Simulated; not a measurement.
One base run on MgCdS2 (P1, 4 atoms in the cell) and variants with one or two settings moved

```yaml
crystal:
  lattice:
    - [3.80768, 0.00000, 0.00000]
    - [0.00000, 3.80768, 0.00000]
    - [0.00000, 0.00000, 5.38570]
  atoms:
    - { symbol: Mg, position: [0.50153, 0.49151, 0.50053] }
    - { symbol: Cd, position: [0.01164, 0.01110, 0.99443] }
    - { symbol: S, position: [0.99969, 0.98966, 0.50919] }
    - { symbol: S, position: [0.48714, 0.50773, 0.99585] }
```

Base run A: HSE06, default PAW files made with PBE, self-consistent single point.

Its settings: basis.ecutwfc = 420 eV; kpoints.mp_grid.grid = 4 4 3; kpoints.mp_grid.shift = 0.5 0.5 0.5; hamiltonian.xc = hse06; hamiltonian.pseudopotentials = {kind: paw} (the program's default PAW files); scf.occupations.method = fixed.

The starting cell comes from a database of computed structures (which also holds hypothetical and non-ambient phases and stackings), without a prior relaxation at this level. Its atoms were displaced at random from the sites of space group no. 123. The program's pressure includes its estimate of the finite-basis (Pulay) stress. Another mesh or the band path of this cell gives a smaller gap, so this value is not converged in the mesh.

ΔF is the free energy per atom less that of run A. A dash stands where there is no value to compare (another energy zero or no entropy term, no result, no spin, no clean gap, or a mesh too coarse for one). Total energies depend on the potentials, the functional and any Hubbard or dispersion term, so they are compared only between runs that share all of them.

Runs:
- B: hamiltonian.xc: hse06 → pbesol [PBEsol]
- C: hamiltonian.xc: hse06 → pbe0 [PBE0]
- D: kpoints.mp_grid.grid: 4 4 3 → 3 3 2
- E: kpoints.mp_grid.grid: 4 4 3 → 6 6 4
- F: scf.convergence.dr2_threshold: default (1e-07 eV) → 1e-05 eV
- G: scf.mixing.preconditioner: default (the program chose none) → kerker
- H: scf.eigensolver.kind: default (the program chose davidson) → davidson
- I: scf.exx.singularity: default → regularized

```csv
run,ΔF (meV/atom),pressure (GPa),largest force (eV/Å),gap on the mesh (eV),k-points,rough core time (s)
A,0.00,-1.54,0.472,2.791,24,100
B,–,-2.98,0.422,1.664,24,4
C,–,-1.60,0.473,3.483,24,100
D,-27.5,-1.94,0.479,3.173,9,30
E,7.6,-1.44,0.466,2.365,72,300
F,0.00,-1.54,0.472,2.791,24,90
G,0.00,-1.54,0.472,2.791,24,90
H,0.00,-1.54,0.472,2.791,24,90
I,–,-1.54,0.472,2.791,24,90
```

Run E against A: The free energy rises by 7.6 meV/atom, the pressure goes from -1.54 to -1.44 GPa, the largest force hardly changes (0.472 to 0.466 eV/Å) and the gap on the mesh goes from 2.791 to 2.365 eV.

Run B against A: The pressure goes from -1.54 to -2.98 GPa, the largest force goes from 0.472 to 0.422 eV/Å and the gap on the mesh goes from 2.791 to 1.664 eV.

Run D against A: The free energy goes down by 27.5 meV/atom, the pressure goes from -1.54 to -1.94 GPa, the largest force moves little (0.472 to 0.479 eV/Å) and the gap on the mesh goes from 2.791 to 3.173 eV.

Keys are those of the program.
